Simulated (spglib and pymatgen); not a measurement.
## LuGaNi structure problem

```cif
data_Ga4Lu4Ni4
_chemical_formula_sum 'Lu4 Ga4 Ni4'
_space_group_name_H-M_alt 'P 1'
_space_group_IT_number 1
_cell_length_a 6.64121
_cell_length_b 4.20086
_cell_length_c 7.18177
_cell_angle_alpha 90.000
_cell_angle_beta 90.000
_cell_angle_gamma 90.000
loop_
_space_group_symop_operation_xyz
  'x, y, z'
loop_
_atom_site_label
_atom_site_type_symbol
_atom_site_fract_x
_atom_site_fract_y
_atom_site_fract_z
_atom_site_occupancy
Lu1 Lu 0.01591 0.25000 0.80334 1
Lu2 Lu 0.98409 0.75000 0.19666 1
Lu3 Lu 0.48409 0.75000 0.30334 1
Lu4 Lu 0.51591 0.25000 0.69666 1
Ga1 Ga 0.17789 0.25000 0.42251 1
Ga2 Ga 0.82211 0.75000 0.57749 1
Ga3 Ga 0.32211 0.75000 0.92251 1
Ga4 Ga 0.67789 0.25000 0.07749 1
Ni1 Ni 0.78826 0.25000 0.40413 1
Ni2 Ni 0.21174 0.75000 0.59587 1
Ni3 Ni 0.71174 0.75000 0.90413 1
Ni4 Ni 0.28826 0.25000 0.09587 1
```

Question: Determine the space group and list the independent atoms.

Answer: Orthorhombic, point group mmm, Pearson symbol oP12; the primitive cell holds 12 atoms. Sites, in one of the equivalent choices of origin:

Space group Pnma (No. 62); a = 6.641 Å, b = 4.201 Å, c = 7.182 Å, α = 90.00°, β = 90.00°, γ = 90.00°

```json
[
 {"atom": "Lu", "site": "4c", "symmetry": ".m.", "x": "0.0159", "y": "0.2500", "z": "0.8033"},
 {"atom": "Ga", "site": "4c", "symmetry": ".m.", "x": "0.1779", "y": "0.2500", "z": "0.4225"},
 {"atom": "Ni", "site": "4c", "symmetry": ".m.", "x": "0.2883", "y": "0.2500", "z": "0.0959"}
]
```

The structure is the DFT-relaxed one (GGA, GGA+U or r2SCAN) of Materials Project entry mp-1102758. Worked out with spglib and pymatgen to 0.01 Å.
